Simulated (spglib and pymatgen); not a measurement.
Er₂Ga₈Fe in P4/mmm

Space group P4/mmm (No. 123); a = b = 4.246 Å, c = 11.043 Å, α = β = γ = 90.00°

```csv
atom,site,symmetry,x,y,z
Er,2g,4mm,0.0000,0.0000,0.3041
Ga,4i,2mm.,0.0000,0.5000,0.1150
Ga,2e,mmm.,0.0000,0.5000,0.5000
Ga,2h,4mm,0.5000,0.5000,0.3009
Fe,1a,4/mmm,0.0000,0.0000,0.0000
```

**Question.** Expand the sites to the full conventional cell.

**Answer.** 11 atoms, in fractional coordinates:

| atom | x | y | z |
|---|---|---|---|
| Er | 0.0000 | 0.0000 | 0.3041 |
| Er | 0.0000 | 0.0000 | 0.6959 |
| Ga | 0.0000 | 0.5000 | 0.1150 |
| Ga | 0.0000 | 0.5000 | 0.8850 |
| Ga | 0.5000 | 0.0000 | 0.1150 |
| Ga | 0.5000 | 0.0000 | 0.8850 |
| Ga | 0.0000 | 0.5000 | 0.5000 |
| Ga | 0.5000 | 0.0000 | 0.5000 |
| Ga | 0.5000 | 0.5000 | 0.3009 |
| Ga | 0.5000 | 0.5000 | 0.6991 |
| Fe | 0.0000 | 0.0000 | 0.0000 |

Coordinates from mp-1095585 of the Materials Project (computed, not measured). By spglib and pymatgen, symprec 0.01 Å.
